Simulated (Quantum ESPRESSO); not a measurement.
## K₂LiScF₆ (changed cell): field gradients at the nuclei

```
CELL_PARAMETERS angstrom
      0.00000     4.14481     4.14481
      4.14481     0.00000     4.14481
      4.14481     4.14481     0.00000
ATOMIC_POSITIONS crystal
  K  0.25000 0.25000 0.25000
  K  0.75000 0.75000 0.75000
  Li 0.50000 0.50000 0.50000
  Sc 0.00000 0.00000 0.00000
  F  0.24076 0.24076 0.75924
  F  0.75924 0.75924 0.24076
  F  0.75924 0.24076 0.24076
  F  0.24076 0.75924 0.75924
  F  0.24076 0.75924 0.24076
  F  0.75924 0.24076 0.75924
```
The cell was made here from a computed Materials Project entry: F5 and its equivalents moved by 0.04 Å along (0.00, 0.00, -1.00), space group kept. The parent is K2LiScF6 in Fm-3m; whether this form has been observed was not checked. Stability against distortions was not tested. The run has no spin polarisation.

Principal values are ordered |Vxx| ≤ |Vyy| ≤ |Vzz|, η = (Vxx − Vyy)/Vzz, and C_Q = eQVzz/h is given by its size. Cores are frozen. Against all-electron runs on small test molecules, this scheme's |Vzz| missed by −6 to +4 % (−29 % in KF) on F.

Quadrupole moments taken as inputs (sizes, barn, from the tables of PySCF and pymatgen): ³⁹K 0.0585, ⁷Li 0.0401, ⁴⁵Sc 0.22.

Question: What do the calculations give at each independent site (field gradients by a PBE PAW density (pw.x of a modified build of Quantum ESPRESSO, JTH datasets) with the all-electron reconstruction of Petrilli and co-workers, 22.5 Ha, k-mesh 5×5×5 through Γ)?

Answer: 
```
site                         site symmetry  Vzz (10²¹ V/m²)   η_Q  ∣C_Q∣ (MHz)
---------------------------  -------------  ---------------  ----  -----------
K (atoms 1, 2)                        -43m                0     –      0 (³⁹K)
Li (atom 3)                           m-3m                0     –      0 (⁷Li)
Sc (atom 4)                           m-3m                0     –     0 (⁴⁵Sc)
F (atoms 5, 6, 7, 8, 9, 10)            4mm             2.47  0.00            –
```
